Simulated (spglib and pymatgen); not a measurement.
RbCaZrF$_{7}$: orthorhombic, a = 6.9919 Å, b = 11.3664 Å, c = 8.6623 Å, α = 90.00°, β = 90.00°, γ = 90.00°.

Task: Give the spacings of the planes (3 -1 -2) and (212) and the angle between them.

Result: d(3 -1 -2) = 2.020 Å, d(212) = 2.646 Å, angle between normals 70.8°; both lie in the zone [0 -2 1].

Task: Give the spacings of the planes (201) and (3 -1 3) and the angle between them.

Result: d(201) = 3.242 Å, d(3 -1 3) = 1.791 Å, angle between normals 19.1°; both lie in the zone [1 -3 -2].

Task: Give the spacings of the planes (2 1 -2) and (113) and the angle between them.

Result: d(2 1 -2) = 2.646 Å, d(113) = 2.598 Å, angle between normals 102.4°; both lie in the zone [5 -8 1].

Structure: Materials Project mp-1209261, relaxed with DFT. (spglib and pymatgen; tolerance 0.01 Å.)
